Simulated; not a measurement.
CH6O2Si2, SMILES O=C(O)[SiH2][SiH3].

The structure is a stationary point at ωB97X-D3(BJ)/def2-SVP. The values are those of a single conformer.

Two levels are set side by side: PBE/def2-SVPD and PBE0/def2-SVPD. Energy differences of separate SCF runs at the same geometry; the states with an electron removed or added have multiplicity 2 and 2. Differences are taken from unrounded values.

| quantity | PBE0 | PBE | PBE minus PBE0 |
|---|---|---|---|
| vertical ionisation energy (eV) | 9.83 | 9.48 | -0.35 |
| vertical singlet–triplet gap (eV) | 4.26 | 4.23 | -0.04 |
